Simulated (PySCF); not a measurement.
Gas-phase reaction: 2 H3SiGeH3 + SiO2 = 2 GeO + 3 SiH4

Computed with PySCF (xtb for GFN2) and rigid-rotor harmonic-oscillator thermochemistry at 1 bar. † marks an energy on the PBE0/def2-TZVP geometry and frequencies; other levels use their own. MP2 and CCSD(T) freeze the core. All species are closed-shell singlets. B3LYP is the form with VWN-RPA correlation. Ge: all electrons, no relativistic terms. MP2 isn't extrapolated to the basis-set limit; its ΔH°(298 K) is 28.3 kJ in def2-SVP and 91.2 kJ in def2-TZVPP. CCSD(T) isn't extrapolated to the basis-set limit; its ΔH°(298 K) is 22.2 kJ in def2-SVP and 96.3 kJ in def2-TZVPP. The harmonic model lacks anharmonicity and excited electronic states, which grow with temperature; levels with a mode under 35 cm⁻¹ are left out. Internal rotation in H3SiGeH3 is treated as a harmonic vibration of one conformer, which makes the entropy rough. Warning, large T1 diagnostic: GeO, SiO2 (CCSD(T)/def2-TZVPP†).

```
level                ΔE electronic, kJ  ΔH°(298 K), kJ  ΔS°(298 K), J/K  ΔG°(1800 K), kJ
-------------------  -----------------  --------------  ---------------  ---------------
B3LYP/def2-TZVP†                    57              52              245             -340
CCSD(T)/def2-TZVPP†                102              96              245             -295
GFN2-xTB                           -10             -15              228             -383
HF/def2-TZVP†                       87              81              245             -310
MP2/def2-TZVPP†                     96              91              245             -300
PBE/def2-TZVP†                     100              95              245             -296
PBE0/def2-QZVP†                    127             122              245             -269
PBE0/def2-SVP†                     106             101              245             -290
LDA/def2-TZVP†                     187             182              245             -210
ωB97M-V/def2-TZVP†                  99              94              245             -297
```
ΔH° is lowest at GFN2-xTB and highest at LDA/def2-TZVP†. No reference value is set beside these.
